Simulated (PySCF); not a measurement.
Si(H)2(vinyl)2 (C4H8Si), SMILES C=C[SiH2]C=C. Coordinates come from a ωB97X-D3(BJ)/def2-SVP optimisation. Other conformers were not sampled.

Q: Give the equilibrium geometry at ωB97X-D3(BJ)/def2-SVP (PySCF confirms it by a frequency run) as bond lengths and angles, and its point group. (An estimate is asked for; the answer gives what the named calculation found.)

A: One answer among several that fit: point group C2.
Atoms: Si1 C2 C3 C4 C5 H6 H7 H8 H9 H10 H11 H12 H13. Bonds (Å): Si1–C2 1.874, Si1–C4 1.874, Si1–H6 1.495, Si1–H7 1.495, C2–C3 1.339, C2–H8 1.099, C3–H9 1.097, C3–H10 1.097, C4–C5 1.339, C4–H11 1.099, C5–H12 1.097, C5–H13 1.097. Angles (°): C2–Si1–C4 111.2, C2–Si1–H6 107.3, C2–Si1–H7 110.9, C4–Si1–H6 110.9, C4–Si1–H7 107.3, H6–Si1–H7 109.3, Si1–C2–C3 123.1, Si1–C2–H8 118.9, C3–C2–H8 118.0, C2–C3–H9 122.2, C2–C3–H10 121.6, H9–C3–H10 116.1, Si1–C4–C5 123.1, Si1–C4–H11 118.9, C5–C4–H11 118.0, C4–C5–H12 122.2, C4–C5–H13 121.6, H12–C5–H13 116.1.
Charge 0, spin multiplicity 1.
